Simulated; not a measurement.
Functionals side by side, with their cost (level): Rb₂MgF₄ (I4/mmm, 7 atoms in the cell)

Cell: a = 7.4122 Å, b = 7.4122 Å, c = 7.4122 Å, α = 148.52°, β = 148.52°, γ = 45.11°.

Program: an electronic-structure code, default PAW files made with PBE; each row names its functional.

Base settings: basis.ecutwfc = 420 eV; kpoints.mp_grid.grid = 4 4 4; hamiltonian.xc = pbe0; hamiltonian.pseudopotentials = {kind: paw} (the program's default PAW files); scf.occupations.method = fixed.

Differences are taken from PBE0, a reference of convenience: it is no measurement, and no ranking of the functionals follows.

Core times come from one kind of shared machine and are given to one figure; runs under 30 s give none.

The starting cell comes from a database of computed structures (which also holds hypothetical and non-ambient phases and stackings), without a prior relaxation at this level. Its lattice was rescaled by a random factor within 2.5 % of one. The program's pressure includes its estimate of the finite-basis (Pulay) stress.

```csv
level,gap on the mesh less reference (eV),pressure less reference (GPa),largest difference in the force on any atom (eV/Å),core time / reference (rough)
PBEsol,-3.013,-1.08,0.080,–
HSE06,-0.766,0.11,0.008,1
PBE0,0.000,0.00,0.000,1
```

Keys are those of the program.
